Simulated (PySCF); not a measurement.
Gas-phase reaction: C4H8 (trans-2-butene) + 2 C ⇌ 2 C3H4 (allene)

Energies from PySCF, thermal terms from the rigid-rotor harmonic-oscillator model, ideal gas at 1 bar. The comparison is the NASA 1993 polynomial table, which mixes measured and estimated data. † marks an energy on the PBE0/def2-TZVP geometry and frequencies; other levels use their own. Open shells (unrestricted): C (multiplicity 3); the rest are closed-shell singlets. Spin-orbit splitting is ignored; it lowers the true energy and changes the entropy of C. The table's entry may be an old estimate for C4H8 (trans-2-butene) (not checked at source).

HF/def2-TZVP† gives ΔH°(298 K) = -686.0 kJ.

What does PBE0/def2-TZVP give, and where does the table lie?

PBE0/def2-TZVP: -1072.2 kJ. Table: -1040.5 kJ.
